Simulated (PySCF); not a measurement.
Gas-phase reaction: SiCl3F ⇌ Si + F + 3 Cl

Energies from PySCF, thermal terms from the rigid-rotor harmonic-oscillator model, ideal gas at 1 bar. † marks an energy on the PBE0/def2-TZVP geometry and frequencies; other levels use their own. MP2 freezes the core. 6-31G* has spherical d functions here. Open shells (unrestricted): Si (multiplicity 3, electronic degeneracy 9), F (multiplicity 2, electronic degeneracy 6), Cl (multiplicity 2, electronic degeneracy 6); the rest are closed-shell singlets. Spin-orbit splitting is ignored; it lowers the true energy and changes the entropy of Si, F, Cl. B3LYP is the form with VWN-RPA correlation. MP2 isn't extrapolated to the basis-set limit; its ΔH°(298 K) is 1686.3 kJ in def2-SVP and 1834.4 kJ in def2-TZVPP. The harmonic model lacks anharmonicity and excited electronic states, which grow with temperature; levels with a mode under 35 cm⁻¹ are left out.

ΔH° and ΔS° at 298 K: B3LYP/6-31G* 1665 kJ, 502 J/K; B3LYP/def2-TZVP† 1714 kJ, 502 J/K; BLYP/def2-TZVP† 1702 kJ, 502 J/K; HF/6-31G* 1252 kJ, 506 J/K; MP2/def2-SVP† 1686 kJ, 502 J/K; MP2/def2-TZVPP† 1834 kJ, 502 J/K.

### Question
With the heat capacities included, give log10 K (1 bar) at 600, 1000, 1400, 1800, 2500 K from B3LYP/6-31G*, B3LYP/def2-TZVP†, BLYP/def2-TZVP†, HF/6-31G*, MP2/def2-SVP†, MP2/def2-TZVPP†.

### Answer
```tsv
T (K)	B3LYP/6-31G*	B3LYP/def2-TZVP†	BLYP/def2-TZVP†	HF/6-31G*	MP2/def2-SVP†	MP2/def2-TZVPP†
600	-118.6	-122.9	-121.8	-82.5	-120.4	-133.3
1000	-60.5	-63.1	-62.4	-38.7	-61.6	-69.4
1400	-35.6	-37.5	-37.0	-20.0	-36.4	-41.9
1800	-21.8	-23.2	-22.9	-9.6	-22.4	-26.7
2500	-8.3	-9.3	-9.1	0.6	-8.7	-11.8
```
